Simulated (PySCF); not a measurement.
Gas-phase reaction: 2 B2O2 + 2 H2O + F2O ⇌ BF2OH + 3 HBO2

Method: PySCF energies plus ideal-gas RRHO corrections (1 bar). † marks an energy on the PBE0/def2-TZVP geometry and frequencies. MP2 and CCSD(T) freeze the core. All species are closed-shell singlets. BF2OH: computed as isolated molecules; such fragments, hydroxides, amides, oligomers or adducts are transient or little studied in the gas. MP2 isn't extrapolated to the basis-set limit. CCSD(T) isn't extrapolated to the basis-set limit. Warning, large T1 diagnostic: B2O2 (CCSD(T)/def2-TZVPP†).

ωB97X-V/def2-TZVP† gives ΔH°(298 K) = -1365 kJ.

**Question.** What do CCSD(T)/def2-TZVPP†, r2SCAN/def2-TZVP†, MP2/def2-TZVPP† give?

**Answer.** CCSD(T)/def2-TZVPP†: -1359 kJ; r2SCAN/def2-TZVP†: -1371 kJ; MP2/def2-TZVPP†: -1403 kJ. For scale, ΔH°(298 K) is -1365 kJ at this level, -1383 kJ at ωB97M-V/def2-TZVP†, and runs from -1533 to -1208 kJ over the 20 levels computed.
